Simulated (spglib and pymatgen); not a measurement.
```cif
data_Ag2As4Sm2
_chemical_formula_sum 'Sm2 Ag2 As4'
_space_group_name_H-M_alt 'P4/nmm :1'
_space_group_IT_number 129
_space_group_name_Hall 'P 4ab 2ab -1ab'
_cell_length_a 3.99810
_cell_length_b 3.99810
_cell_length_c 10.60962
_cell_angle_alpha 90.000
_cell_angle_beta 90.000
_cell_angle_gamma 90.000
loop_
_space_group_symop_operation_xyz
  'x, y, z'
  '-y+1/2, x+1/2, z'
  '-x, -y, z'
  'y+1/2, -x+1/2, z'
  'x+1/2, -y+1/2, -z'
  '-y, -x, -z'
  '-x+1/2, y+1/2, -z'
  'y, x, -z'
  '-x+1/2, -y+1/2, -z'
  'y, -x, -z'
  'x+1/2, y+1/2, -z'
  '-y, x, -z'
  '-x, y, z'
  'y+1/2, x+1/2, z'
  'x, -y, z'
  '-y+1/2, -x+1/2, z'
loop_
_atom_site_label
_atom_site_type_symbol
_atom_site_symmetry_multiplicity
_atom_site_Wyckoff_symbol
_atom_site_fract_x
_atom_site_fract_y
_atom_site_fract_z
_atom_site_occupancy
Sm1 Sm 2 c 0.50000 0.00000 0.22634 1
Ag1 Ag 2 b 0.50000 0.50000 0.50000 1
As1 As 2 c 0.00000 0.50000 0.32078 1
As2 As 2 a 0.00000 0.00000 0.00000 1
```

Task: What layers does a cut along (101) meet, and what is the surface unit cell?

Result: Surface mesh 3.998 Å × 11.338 Å, angle 90.0°, area 45.33 Å². The stacking repeats (up to a lateral shift) every 3.741 Å. Layers (atoms within 0.1 Å grouped), per mesh:

```json
[
 {"layer": "1", "height (Å)": "0.00", "atoms": "Sm", "gap to next (Å)": "0.18"},
 {"layer": "2", "height (Å)": "0.18", "atoms": "Sm", "gap to next (Å)": "0.85"},
 {"layer": "3", "height (Å)": "1.02", "atoms": "As Ag", "gap to next (Å)": "0.67"},
 {"layer": "4", "height (Å)": "1.69", "atoms": "As", "gap to next (Å)": "0.53"},
 {"layer": "5", "height (Å)": "2.22", "atoms": "As", "gap to next (Å)": "0.67"},
 {"layer": "6", "height (Å)": "2.89", "atoms": "Ag As", "gap to next (Å)": "0.85"}
]
```

Structure: Materials Project mp-1205313, relaxed with DFT. By spglib and pymatgen, symprec 0.01 Å.
